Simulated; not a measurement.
The crystal is Si2WN4 (monolayer).

The cell holds 7 atoms: 1 W, 4 N and 2 Si. Its edges and angles: a = 2.914 Å, b = 2.914 Å, c = 37.200 Å, α = 90.0°, β = 90.0°, γ = 120.0°. It derives from N4Si2W1. Vacuum lies along c.

```xyz
7
Lattice="2.9140 0.0000 0.0000 -1.4570 2.5236 0.0000 0.0000 0.0000 37.2000" Properties=species:S:1:pos:R:3
W     0.0000    0.0000   18.6000
N     0.0000    1.6824   19.8542
N     0.0000    1.6824   17.3458
Si    0.0000    1.6824   21.6019
Si    0.0000    1.6824   15.5981
N     1.4570    0.8412   22.1060
N     1.4570    0.8412   15.0940
```

The structure was relaxed with PBE. The runs that relaxed it are not among those shown. Spin-orbit coupling is left out unless a run names it.

Gaps computed with an electronic-structure code without a self-energy: PBE 2.05 eV and PBE0 3.28 eV.

**Question.** What gap should G0W0 on PBE give (9×9×1 mesh, 403 empty bands, screening to 75 eV, PAW set soft_1 files)?

About 2.94 eV: on its mesh the run moves the gap from 2.05 eV by +0.90 eV. Among the scalar-relativistic levels given, PBE0 is nearest (+0.34 eV). Bands and cutoff are finite, so the gap is not at the basis limit. The miss can reach some tenths of an eV and take either sign; the mesh is an error of its own. The mesh in the plane is coarse for a sheet; gap and any exciton binding can still move on denser ones. The many-body steps are scalar-relativistic: spin-orbit coupling is not in them.

Wall times in the study that this comes from, which may hold more runs than are used here (Si2WN4, 7 atoms, k-mesh 9×9×1, cutoff 420 eV), all on 1 × NVIDIA H100 80GB HBM3 (shared by up to 6 runs) with 3 threads of AMD EPYC 7R13 (Zen 3), shared host:

| run | level | empty bands | screening cutoff | frequencies | wall time |
| --- | --- | --- | --- | --- | --- |
| SCF and bands | PBE | – | – | – | 7.8 s |
| G0W0 | PBE | 403 | 75 eV | contour deformation | 44 s |
| SCF and bands | PBE0 | – | – | – | 26 s |

[Paths, hosts, dates, memory and timing lines, banners, echoed tables and standing remarks are left out of the program output.]

[Logs are printed without paths, hosts, clocks, repeated set-up lines and the standing remarks that a program may print on its own settings, such as how far it seeks lower states.]

[Runs of the session that timed out or met a known fault of the program may be left out.]

[Cells called generated may have been cut or substituted from an entry of the Crystallography Open Database or the Materials Project.]

[Hosts, paths, dates, database ids (printed as entryN), source tags and the programs' standing remarks are cut or masked in the printed files.]
